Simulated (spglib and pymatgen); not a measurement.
```
CELL_PARAMETERS angstrom
      0.00000     6.13912     6.13912
      6.13912     0.00000     6.13912
      6.13912     6.13912     0.00000
ATOMIC_POSITIONS crystal
  Ce 0.75000 0.75000 0.75000
  Ce 0.25000 0.25000 0.25000
  Si 0.73679 0.73679 0.26321
  Si 0.26321 0.26321 0.73679
  Si 0.26321 0.73679 0.73679
  Si 0.73679 0.26321 0.26321
  Si 0.73679 0.26321 0.73679
  Si 0.26321 0.73679 0.26321
  Pd 0.00000 0.00000 0.00000
  Pd 0.61654 0.61654 0.15038
  Pd 0.38346 0.38346 0.84962
  Pd 0.38346 0.84962 0.38346
  Pd 0.61654 0.15038 0.61654
  Pd 0.61654 0.61654 0.61654
  Pd 0.38346 0.38346 0.38346
  Pd 0.84962 0.38346 0.38346
  Pd 0.15038 0.61654 0.61654
  Pd 0.00000 0.00000 0.34524
  Pd 0.00000 0.00000 0.65476
  Pd 0.34524 0.65476 0.00000
  Pd 0.65476 0.34524 0.00000
  Pd 0.34524 0.00000 0.00000
  Pd 0.65476 0.00000 0.00000
  Pd 0.00000 0.34524 0.65476
  Pd 0.00000 0.65476 0.34524
  Pd 0.00000 0.34524 0.00000
  Pd 0.00000 0.65476 0.00000
  Pd 0.65476 0.00000 0.34524
  Pd 0.34524 0.00000 0.65476
```

Q: Convert this structure to an XYZ file.

A: 
```xyz
29
Lattice="0.0000 6.1391 6.1391 6.1391 0.0000 6.1391 6.1391 6.1391 0.0000" Properties=species:S:1:pos:R:3 pbc="T T T"
Ce     9.2087     9.2087     9.2087
Ce     3.0696     3.0696     3.0696
Si     6.1391     6.1391     9.0465
Si     6.1391     6.1391     3.2318
Si     9.0465     6.1391     6.1391
Si     3.2318     6.1391     6.1391
Si     6.1391     9.0465     6.1391
Si     6.1391     3.2318     6.1391
Pd     0.0000     0.0000     0.0000
Pd     4.7082     4.7082     7.5700
Pd     7.5700     7.5700     4.7082
Pd     7.5700     4.7082     7.5700
Pd     4.7082     7.5700     4.7082
Pd     7.5700     7.5700     7.5700
Pd     4.7082     4.7082     4.7082
Pd     4.7082     7.5700     7.5700
Pd     7.5700     4.7082     4.7082
Pd     2.1195     2.1195     0.0000
Pd     4.0197     4.0197     0.0000
Pd     4.0197     2.1195     6.1391
Pd     2.1195     4.0197     6.1391
Pd     0.0000     2.1195     2.1195
Pd     0.0000     4.0197     4.0197
Pd     6.1391     4.0197     2.1195
Pd     6.1391     2.1195     4.0197
Pd     2.1195     0.0000     2.1195
Pd     4.0197     0.0000     4.0197
Pd     2.1195     6.1391     4.0197
Pd     4.0197     6.1391     2.1195
```

The structure is the DFT-relaxed one (GGA, GGA+U or r2SCAN) of Materials Project entry mp-1193751. Worked out with spglib and pymatgen to 0.01 Å.
